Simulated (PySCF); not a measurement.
Gas-phase reaction: 2 HOI ⇌ 2 HI + O₂

Energies from PySCF (xtb for GFN2), thermal terms from the rigid-rotor harmonic-oscillator model, ideal gas at 1 bar. † marks an energy on the PBE0/def2-TZVP geometry and frequencies; other levels use their own. MP2 and CCSD(T) freeze the core. Open shells (unrestricted): O₂ (multiplicity 3); the rest are closed-shell singlets. GFN2 has no spin-polarisation term. I: scalar-relativistic def2 core potential, no spin-orbit coupling. MP2 isn't extrapolated to the basis-set limit; its ΔH°(298 K) is 68.0 kJ in def2-SVP and 155.9 kJ in def2-TZVPP. CCSD(T) isn't extrapolated to the basis-set limit; its ΔH°(298 K) is 57.5 kJ in def2-SVP and 140.0 kJ in def2-TZVPP. The harmonic model lacks anharmonicity and excited electronic states, which grow with temperature; levels with a mode under 35 cm⁻¹ are left out.

| level | ΔE electronic, kJ | ΔH°(298 K), kJ | ΔS°(298 K), J/K | ΔG°(1800 K), kJ |
|---|---|---|---|---|
| CCSD(T)/def2-TZVPP† | 163 | 140 | 109 | -62 |
| GFN2-xTB | 380 | 361 | 108 | 164 |
| HF/def2-TZVP† | 57 | 34 | 109 | -168 |
| MP2/def2-SVP† | 91 | 68 | 109 | -134 |
| PBE/def2-TZVP† | 155 | 132 | 109 | -70 |
| PBE0/def2-SVP† | 86 | 63 | 109 | -139 |
| PBE0/def2-TZVP | 144 | 121 | 109 | -80 |
| ωB97M-V/def2-TZVP† | 167 | 144 | 109 | -58 |
ΔH° is lowest at HF/def2-TZVP† and highest at GFN2-xTB. No reference value is set beside these.
